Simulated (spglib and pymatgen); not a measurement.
Space group P4/nmm, origin choice 1 (No. 129); a = 4.0209 Å, b = 4.0209 Å, c = 7.5449 Å, α = 90.00°, β = 90.00°, γ = 90.00°

```tsv
atom	site	symmetry	x	y	z
Ca	2c	4mm	0.5000	0.0000	0.3339
Mn	2a	-4m2	0.0000	0.0000	0.0000
Ge	2c	4mm	0.0000	0.5000	0.2014
```

Q: How many optical modes are there at Γ, of which symmetry, and which show in IR and Raman spectra?

A: Point group 4/mmm, 6 atoms in the primitive cell, 18 modes. Γ = 2A1g + B1g + 3Eg + 3A2u + 3Eu. Acoustic: A2u + Eu. IR active: 2A2u + 2Eu. Raman active: 2A1g + B1g + 3Eg. Silent: none. (Labels as in phonopy's character tables, standard setting.)

Coordinates from mp-20235 of the Materials Project (computed, not measured). By spglib and pymatgen, symprec 0.01 Å.
